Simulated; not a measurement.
# Decaying states in the gap of KTeH

Aim: relax a made-up compound, KTeH, and see how good a tunnel barrier it would be. It is built by putting Te for O in the KHO structure of space group Cmc2_1, with the volume rescaled by atomic radii. The parent structure comes from the Materials Project.

Program: an electronic-structure code. Level of theory: PBEsol DFT, plane waves, PAW files, in the first sound run; inputs show where later runs differ. Results are calculated unless marked as measured.

Most raw output is cut from this account.

The structure was built from a prototype and need not be the compound's stable phase.

**1. Starting point**

Symmetry: Cmc2_1, No. 36, orthorhombic system. The conventional cell has a = 4.353 Å, b = 11.514 Å, c = 4.414 Å, α = 90.00°, β = 90.00°, γ = 90.00°. K has 4 H at 2.96 to 3.00 Å and 7 Te at 2.97 to 3.54 Å nearest. Nearest to H lie 2 Te at 1.09 to 2.15 Å and 2 H at 2.33 Å and 4 K at 2.96 to 3.00 Å. Nearest to Te lie 3 H at 1.09 to 3.31 Å and 7 K at 2.97 to 3.54 Å. It derives from KHO. Te for O in the KHO structure of space group Cmc2_1. Farther neighbours and most contacts between anions are not listed.

**2. Relaxing the new crystal**

The substituted atoms don't fit the parent's cell, so cell and atoms relax together. A small smearing keeps the run stable in case the gap closes on the way.

File input.yaml:

```yaml
crystal:
  lattice:
    - [2.1766609043, -5.7568792941, 0.0]
    - [2.1766609043, 5.7568792941, 0.0]
    - [0.0, 0.0, 4.4143152781]
  atoms:
    - { symbol: K, position: [0.36090911, 0.63909089, 0.23944287] }
    - { symbol: K, position: [0.63909089, 0.36090911, 0.73944287] }
    - { symbol: H, position: [0.03189946, 0.96810054, 0.09633622] }
    - { symbol: H, position: [0.96810054, 0.03189946, 0.59633622] }
    - { symbol: Te, position: [0.10279283, 0.89720717, 0.25880591] }
    - { symbol: Te, position: [0.89720717, 0.10279283, 0.75880591] }
kpoints:
  mp_grid: { grid: [6, 6, 6] }
scf:
  occupations: { method: gaussian, width: 0.03 }
hamiltonian:
  xc: pbesol
output:
  forces: true
  stress: true
relax:
  f_tol: 0.02
  max_steps: 60
  cell: {}
```

Run with:

```console
$ dft run input.yaml --threads 2 --pin off --max-ram 4096MiB --backend cpu --events-out ev --progress --plain --runs-dir out
```

Run time: 2.2 min. Hardware: 2 threads of Arm Neoverse V1, shared host; peak memory 0.56 GiB; 4.3 min of CPU time.

Relaxation path:

```csv
step,energy less that of the first step (eV),largest force component (eV/Å),pressure (GPa),volume (Å³)
1,0.0000,31.2684,60.66,110.63
2,-14.3664,5.8378,23.26,119.15
3,-16.5471,2.7970,12.06,131.46
4,-17.5347,0.3513,3.57,145.24
5,-17.6411,0.3445,2.58,149.63
6,-17.8412,0.2405,0.18,167.04
7,-17.8556,0.0622,-0.01,165.70
8,-17.8581,0.0151,0.01,165.62
9,-17.8591,0.0033,0.03,165.85
10*,-17.9263,0.0054,0.61,165.85
11,-17.9362,0.1735,-0.05,171.48
12,-17.9411,0.0680,-0.03,174.51
13,-17.9427,0.0161,-0.04,175.94
14,-17.9434,0.0037,0.00,175.45
15*,-17.9453,0.0032,0.00,175.45
```

Relaxation steps marked * repeat the geometry before them on a plane-wave basis chosen anew for their cell, so energy and pressure can jump there.

The run keeps the 4 symmetry operations that it works with, so distortions that break them were not tested.

```csv
cell as run,before,after,change
a (Å),6.155,7.359,+19.6 %
b (Å),6.155,7.359,+19.6 %
c (Å),4.414,5.164,+17.0 %
γ (°),138.58,141.15,+1.9 %
volume (Å³/atom),18.44,29.24,+58.6 %
```

The atoms that moved most (Å, as changes of fractional coordinates times the final cell):

```csv
atom,dx,dy,dz,length
Te5,0.000,-0.283,0.021,0.283
Te6,0.000,0.283,0.021,0.283
K1,0.000,-0.239,0.099,0.258
K2,0.000,0.239,0.099,0.258
H3,0.000,0.145,-0.120,0.188
H4,0.000,-0.145,-0.120,0.188
```

The relaxed structure:

```xyz
6
Lattice="2.4475 -6.9406 0.0000 2.4475 6.9406 0.0000 0.0000 0.0000 5.1644" Properties=species:S:1:pos:R:3 pbc="T T T"
K     2.4475    1.6921    1.3353
K     2.4475   -1.6921    3.9175
H     2.4475    6.6431    0.3778
H     2.4475   -6.6431    2.9600
Te    2.4475    5.2311    1.3575
Te    2.4475   -5.2311    3.9397
```

Numbers from this step:

| Quantity | Value |
| --- | --- |
| free energy | -16869.1485 eV |
| Fermi energy | 4.957 eV |
| pressure | -0.003541 GPa |

The largest force component on a free atom ends at 0.0032 eV/Å.

**3. Band edges**

The energy window and the wavevectors of the next steps follow from the band edges, so these are searched first, off the mesh as well.

File input.yaml:

```yaml
crystal:
  lattice:
    - [2.4474642846, -6.9405765937, 0.0]
    - [2.4474642846, 6.9405765937, 0.0]
    - [0.0, 0.0, 5.164387396]
  atoms:
    - { symbol: K, position: [0.378101743, 0.621898257, 0.258566515] }
    - { symbol: K, position: [0.621898257, 0.378101743, 0.758566515] }
    - { symbol: H, position: [0.0214320047, 0.9785679953, 0.0731517777] }
    - { symbol: H, position: [0.9785679953, 0.0214320047, 0.5731517777] }
    - { symbol: Te, position: [0.1231533044, 0.8768466956, 0.2628667073] }
    - { symbol: Te, position: [0.8768466956, 0.1231533044, 0.7628667073] }
kpoints:
  mp_grid: { grid: [6, 6, 6] }
  band_path: { path: [VBM, CBM], npoints: 30 }
scf:
  occupations: { method: fixed }
hamiltonian:
  xc: pbesol
output:
  eigenvalues: true
  write_potential: true
  write_density: true
  volumetric_format: npy
  elf: true
```

It took 43 s on 2 threads; peak memory 0.54 GiB; 85 s of CPU time.

Numbers from this step:

```yaml
fermi_energy: 3.774 eV
gap_on_the_k_mesh: 2.367 eV
gap_on_path: 2.367 eV, by band count; negative where bands overlap
direct_gap_on_path: 2.654 eV
edge_places_on_path: 0, 1.284 1/A along the path
```

The electronic bands at the labelled points (eV, zero at the Fermi level (highest filled level under fixed occupations); v1 is the highest filled band, c1 the lowest empty one):

```csv
point,v4,v3,v2,v1,c1,c2,c3,c4
VBM,-1.06,-0.64,-0.64,0.00,2.90,3.53,3.79,4.09
halfway,-1.91,-1.43,-0.64,-0.62,3.25,3.51,4.33,4.57
CBM,-0.46,-0.45,-0.38,-0.29,2.37,2.77,3.19,3.49
```

ELF in the ab plane of the cell as run, not the conventional one, at fractional z = 0.259, with atoms of K and Te within 0.2 Å of it. It is the smooth field of the valence electrons, not physical close to the nuclei.

Ten even steps from '_' (0.01) to '@' (0.87), each cell a mean:
```
**++--..__::++##%%==__________________..==
++--______==##%%++..____....________..==**
--______--**##++..__::++++--______..--++++
::____::**##++....++%%%%%%==______::++**==
....--**##++....##@@@@@@%%--____..++**++==
==++**##++..::##@@@@@@@@##..__..==**##**++
**####++..::##@@%%%%@@@@==____--**%%##****
%%%%++....##@@%%##@@@@**..__..++##%%%%%%%%
##==..__**@@@@##%%@@##::____--**%%@@@@@@%%
==____--@@@@@@@@@@##::____..--**%%%%%%%%##
____..**@@@@@@@@##::______..::++**####++--
____::##@@@@%%++..__________..::====--..__
____::++**++--________________......______
____..::..______..::::..__________________
______________::==++==--..________________
__________..--**######++::________________
________::==**%%%%%%%%**::________________
____..--++**##%%@@@@%%**::________________
__..--++******##%%@@%%==..________________
..==++++++++++##%%%%**::__________________
==**++==----++##%%##--__________________..
```
Columns run along a (7.4 Å), rows up along b (7.4 Å). Atoms in or near the plane, at fractional coordinates: K at (0.38, 0.62), Te at (0.12, 0.88).

Electrostatic potential energy in the ab plane of the cell as run, not the conventional one, at fractional z = 0.259, with atoms of K and Te within 0.2 Å of it. With pseudopotentials it is smooth inside the atoms' cores, unlike the true potential.

Ten even steps from '_' (-34 eV) to '@' (9 eV), each cell a mean:
```
%%++**@@@@%%++##@@@@@@@@@@@@@@@@@@@@@@@@@@
****@@@@@@****%%@@@@@@@@%%%%@@@@@@@@@@@@%%
++@@@@@@##++%%@@@@@@%%%%%%%%@@@@@@@@@@@@**
%%@@@@%%++%%@@@@%%%%****##%%@@@@@@@@@@##==
@@@@##++%%@@@@%%##==::--**%%@@@@@@@@%%**++
**++**%%@@@@%%**::____--##%%@@@@@@@@%%++==
++##%%@@@@%%**..______++%%@@@@@@@@@@##++==
%%@@@@@@%%**::______--##@@@@@@@@@@@@%%####
@@@@@@@@##--______::##%%@@@@@@@@@@@@@@@@@@
@@@@@@%%++..____--##%%@@@@@@@@@@@@@@@@@@@@
@@@@%%##==....==##%%@@@@@@@@@@@@@@@@@@@@@@
@@@@%%##++++**%%%%@@@@@@@@@@@@@@@@@@@@@@@@
@@@@%%%%##%%%%@@@@@@@@@@@@@@@@@@@@@@@@@@@@
@@@@%%%%%%@@@@@@@@@@@@@@@@@@@@@@@@@@@@@@@@
@@@@@@@@@@@@@@@@@@@@@@@@@@@@@@@@@@@@@@@@@@
@@@@@@@@@@@@@@@@@@@@@@@@@@@@@@@@@@@@@@@@@@
@@@@@@@@@@@@@@@@@@@@@@@@@@@@@@@@@@@@@@@@@@
@@@@@@@@@@@@%%%%%%@@@@@@@@@@@@@@@@@@@@@@@@
@@@@@@@@%%******%%@@@@@@@@@@@@@@@@@@@@@@@@
@@@@%%##++====++%%@@@@@@@@@@@@@@@@@@@@@@@@
@@%%**++####==**%%@@@@@@@@@@@@@@@@@@@@@@@@
```
Columns run along a (7.4 Å; values clipped at the 3rd and 97th percentile), rows up along b (7.4 Å). Atoms in or near the plane, at fractional coordinates: K at (0.38, 0.62), Te at (0.12, 0.88).

Valence density in the ab plane of the cell as run, not the conventional one, at fractional z = 0.259, with atoms of K and Te within 0.2 Å of it. It is the smooth field of the valence electrons, not physical close to the nuclei.

Ten steps, logarithmic in the rise over the least value, from '_' (0 e/Å³) to '@' (15 e/Å³), each cell a mean:
```
::--**%%%%##==::..______________________..
--**@@@@%%**--..______________________..::
++%%@@@@##--::..____........__________..::
##@@@@##==::..____..----::..________..::==
##%%**--::..__..::==++++--..______....--++
++++--::..__..--++****++::________..::--++
--::....__..--++####**==..________..::----
::..____..--++####**++::________....::::::
..______::++**####++::__________..........
______..--******++::____________........__
______::==++++==::________________________
____..::--==--::__________________________
____....::....____________________________
__________________________________________
__________________________________________
__________________________________________
____________........______________________
________....::::::....____________________
____....::::----::..______________________
__....::--====--::..______________________
..::--==****==--::..______________________
```
Columns run along a (7.4 Å), rows up along b (7.4 Å). Atoms in or near the plane, at fractional coordinates: K at (0.38, 0.62), Te at (0.12, 0.88).

The searched edges give 2.37 eV, as on the mesh.

**4. Complex bands**

This step: PBEsol DFT, plane waves, PAW files; complex bands by layer matching along the plane's normal.

The same crystal is laid in a cell whose first two vectors span the (010) plane (indices of the standard conventional cell, whose axes can be ordered otherwise than in the bulk input). At fixed energy and wavevector in the plane the solver finds all kz, real and complex. A few wavevectors are listed, (0, 0) and (0.5, 0) in units of the plane's reciprocal vectors; the slowest state needn't be among them.

File input.yaml:

```yaml
crystal:
  lattice:
    - [5.164387396, 0.0, 0.0]
    - [0.0, 4.894928569, 0.0]
    - [0.0, 2.447464285, 6.940576594]
  atoms:
    - { symbol: K, position: [0.258566515, 0.378101743, 0.243796514] }
    - { symbol: K, position: [0.758566515, 0.621898257, 0.756203486] }
    - { symbol: H, position: [0.0731517777, 0.0214320047, 0.9571359906] }
    - { symbol: H, position: [0.5731517777, 0.9785679953, 0.0428640094] }
    - { symbol: Te, position: [0.2628667073, 0.1231533044, 0.7536933912] }
    - { symbol: Te, position: [0.7628667073, 0.8768466956, 0.2463066088] }
kpoints:
  mp_grid: { grid: [6, 6, 6] }
scf:
  occupations: { method: fixed }
hamiltonian:
  xc: pbesol
output:
  eigenvalues: true
  transmission:
    leads: [[0, 0]]
    kpoints: [[0.0, 0.0], [0.5, 0.0]]
    e_range: [-1.0, 3.37]
    de: 0.11
```

Run time: 37 s. Hardware: 2 threads; peak memory 0.76 GiB.

Numbers from this step:

| Quantity | Value |
| --- | --- |
| level to which the leads are filled | 1.183 eV from the Fermi level |
| decay constant at the filling level, zone centre | 0.2261 Å⁻¹ |
| decay constant at the filling level, slowest listed point | 0.2261 Å⁻¹ |

K parallel (0, 0); values up to 1.5 1/Å, a degenerate pair printed once or twice; energies at which all values exceed this have no row. Table of Im kz of the slowest decaying states by energy, zero at the highest filled level on the SCF mesh:

```csv
energy (eV),decay 1 (Å⁻¹),decay 2 (Å⁻¹),decay 3 (Å⁻¹),decay 4 (Å⁻¹)
-1.00,0.317,0.535,0.768,0.830
-0.67,0.104,0.156,0.742,0.800
-0.34,0.0753,0.106,0.716,0.768
-0.12,0.166,0.230,0.697,0.746
-0.01,0.184,0.258,0.687,0.734
0.21,0.209,0.257,0.293,0.666
0.54,0.227,0.316,0.363,0.633
0.87,0.232,0.319,0.414,0.596
1.20,0.226,0.309,0.439,0.555
1.42,0.216,0.296,0.448,0.525
1.75,0.190,0.266,0.453,0.473
2.08,0.143,0.223,0.411,0.447
2.41,0.162,0.331,0.379,0.437
2.63,0.101,0.257,0.324,0.427
2.96,0.0563,0.212,0.405,0.673
3.29,0.378,0.614,0.890,0.916
```

K parallel (0, 0). Table of Re kz of states that move upwards by energy, zero at the highest filled level on the SCF mesh:

```csv
energy (eV),channel 1 (Å⁻¹),channel 2 (Å⁻¹),channel 3 (Å⁻¹),channel 4 (Å⁻¹)
-1.00,-0.352,-,-,-
-0.78,-0.223,-,-,-
-0.56,-0.275,-0.193,-0.113,-
-0.34,-,-,-,-
-0.12,0.223,-,-,-
-0.01,0.391,-,-,-
0.10,-,-,-,-
0.32,-,-,-,-
0.54,-,-,-,-
0.76,-,-,-,-
0.98,-,-,-,-
1.20,-,-,-,-
1.31,-,-,-,-
1.53,-,-,-,-
1.75,-,-,-,-
1.97,-,-,-,-
2.19,-,-,-,-
2.41,0.0616,-,-,-
2.63,0.163,-,-,-
2.85,0.0803,0.247,-,-
3.07,0.158,-,-,-
3.29,-0.170,0.159,0.198,0.314
```

K parallel (0.5, 0); values up to 1.5 1/Å, a degenerate pair printed once or twice; energies at which all values exceed this have no row. Table of Im kz of the slowest decaying states by energy, zero at the highest filled level on the SCF mesh:

```csv
energy (eV),decay 1 (Å⁻¹),decay 2 (Å⁻¹),decay 3 (Å⁻¹),decay 4 (Å⁻¹)
-1.00,0.695,1.16,-,-
-0.67,0.149,0.505,1.13,-
-0.34,0.231,0.513,1.11,-
-0.12,0.260,0.612,1.09,-
-0.01,0.270,0.639,1.08,-
0.21,0.285,0.675,1.06,1.48
0.54,0.298,0.705,1.04,1.45
0.87,0.300,0.719,0.968,1.05
1.20,0.294,0.724,0.892,1.06
1.42,0.285,0.723,0.851,1.06
1.75,0.264,0.718,0.792,1.06
2.08,0.231,0.708,0.735,1.05
2.41,0.178,0.676,0.695,1.04
2.63,0.120,0.636,0.683,1.03
2.96,0.574,0.664,1.02,1.14
3.29,0.506,0.640,1.01,1.09
```

At the listed wavevectors the last open channel is at -0.01 eV and the next at +2.41 eV on the grid. At +1.20 eV, the grid energy nearest the filling level (the middle of the gap on the SCF mesh), the slowest state at the listed wavevectors decays with κ = 0.226 Å⁻¹, its amplitude falling by e over 4.4 Å. Through 1 nm of this crystal that state's transmission falls by exp(−2 × 0.226 Å⁻¹ × 10 Å) = 0.011.

**5. Decay over the two-dimensional zone**

The listed points could miss the slowest state, so one energy near mid-gap is solved on a mesh of 10×12.

input.yaml, as its differences from that of step 4:

```diff
@@ -20,6 +20,2 @@
   eigenvalues: true
-  transmission:
-    leads: [[0, 0]]
-    kpoints: [[0.0, 0.0], [0.5, 0.0]]
-    e_range: [-1.0, 3.37]
-    de: 0.11
+  transmission: { leads: [[0, 0]], kmesh: [10, 12], e_range: [1.18, 1.19], de: 0.05 }
```

The job ended after 83 s (2 threads; peak memory 0.82 GiB; 2.7 min of CPU time).

This step gave:

```
least decay constant on the mesh : 0.2267 Å⁻¹
```

Slowest decay constant (1/Å; 0 where a channel is open) over k1 and k2. At 1.1800 eV from the Fermi level.

Ten even steps from '0' (0.227) to '9' (0.469):
```
2345787543
2234676432
2234444432
2223323322
2222202222
2222101222
2222202222
2223323322
2234444432
2234676432
2345787543
3456999654
```
Columns: k1 (b1) from -0.5 to 0.4; rows upwards: k2 (b2) from -0.5 to 0.417.

The least value on the mesh is 0.227 Å⁻¹ at +1.18 eV. At that energy the listed points give about 0.227 Å⁻¹ by interpolation, so the mesh holds no clearly slower state.

**6. Band edges at another level, cutoff 1120 eV**

This step: PBEsol DFT, plane waves, norm-conserving files.

The edges again with norm-conserving files, at the same atoms. Against that run the cutoff is 1120 eV against 420.

File input.yaml:

```yaml
crystal:
  lattice:
    - [2.4474642846, -6.9405765937, 0.0]
    - [2.4474642846, 6.9405765937, 0.0]
    - [0.0, 0.0, 5.164387396]
  atoms:
    - { symbol: K, position: [0.378101743, 0.621898257, 0.258566515] }
    - { symbol: K, position: [0.621898257, 0.378101743, 0.758566515] }
    - { symbol: H, position: [0.0214320047, 0.9785679953, 0.0731517777] }
    - { symbol: H, position: [0.9785679953, 0.0214320047, 0.5731517777] }
    - { symbol: Te, position: [0.1231533044, 0.8768466956, 0.2628667073] }
    - { symbol: Te, position: [0.8768466956, 0.1231533044, 0.7628667073] }
kpoints:
  mp_grid: { grid: [6, 6, 6] }
  band_path: { path: [VBM, CBM], npoints: 30 }
scf:
  occupations: { method: fixed }
hamiltonian:
  xc: pbesol
  pseudopotentials: { kind: nc }
output:
  eigenvalues: true
```

Elapsed: 3.6 min, on 2 threads; peak memory 1.1 GiB; 7.3 min of CPU time.

This step gave:

* free energy: -7359.6069 eV
* Fermi energy: 3.913 eV
* gap on the k-mesh: 2.360 eV
* gap on path: 2.360 eV, by band count; negative where bands overlap
* direct gap on path: 2.647 eV

Electronic bands along the path, in eV, zero at the Fermi level (highest filled level under fixed occupations); v1 is the highest filled band, c1 the lowest empty one:

```csv
point,v4,v3,v2,v1,c1,c2,c3,c4
VBM,-1.06,-0.64,-0.64,0.00,2.90,3.53,3.79,4.09
halfway,-1.91,-1.43,-0.64,-0.62,3.24,3.50,4.33,4.57
CBM,-0.46,-0.45,-0.38,-0.29,2.36,2.77,3.19,3.49
```

The searched edges give 2.36 eV, as on the mesh.

(Continued in part 2 of 2.)

[Logs are printed without paths, hosts, clocks, repeated set-up lines and the standing remarks that a program may print on its own settings, such as how far it seeks lower states.]

[Hosts, paths, dates, database ids (printed as entryN), source tags and the programs' standing remarks are cut or masked in the printed files.]
